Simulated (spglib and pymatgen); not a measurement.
Given:

```
RbNbCl6
1.0
    6.04413    -3.13887     0.00000
    6.04413     3.13887     0.00000
   -2.47848     0.00000    11.95341
Rb Nb Cl
2 2 12
Direct
  0.10661   0.89339   0.25000
  0.89339   0.10661   0.75000
  0.50000   0.00000   0.00000
  0.00000   0.50000   0.50000
  0.52514   0.31592   0.10550
  0.47486   0.68408   0.89450
  0.68408   0.47486   0.39450
  0.31592   0.52514   0.60550
  0.62869   0.79953   0.16473
  0.37131   0.20047   0.83527
  0.20047   0.37131   0.33527
  0.79953   0.62869   0.66473
  0.20577   0.09151   0.53658
  0.79423   0.90849   0.46342
  0.90849   0.79423   0.96342
  0.09151   0.20577   0.03658
```

Task: Find the space group, the conventional cell and the occupied Wyckoff positions.

Result: Monoclinic, point group 2/m, Pearson symbol mS32; the primitive cell holds 16 atoms. Sites, in one of the equivalent choices of origin:

Space group C2/c (No. 15); a = 12.0883 Å, b = 6.2777 Å, c = 12.2077 Å, α = 90.00°, β = 101.71°, γ = 90.00°

```csv
atom,site,symmetry,x,y,z
Rb,4e,2,0.0000,0.1066,0.2500
Nb,4c,-1,0.2500,0.2500,0.0000
Cl,8f,1,0.4205,0.1046,0.1055
Cl,8f,1,0.2141,0.4146,0.1647
Cl,8f,1,0.1486,0.0571,0.5366
```

The structure is the DFT-relaxed one (GGA, GGA+U or r2SCAN) of Materials Project entry mp-1209219. (spglib and pymatgen; tolerance 0.01 Å.)
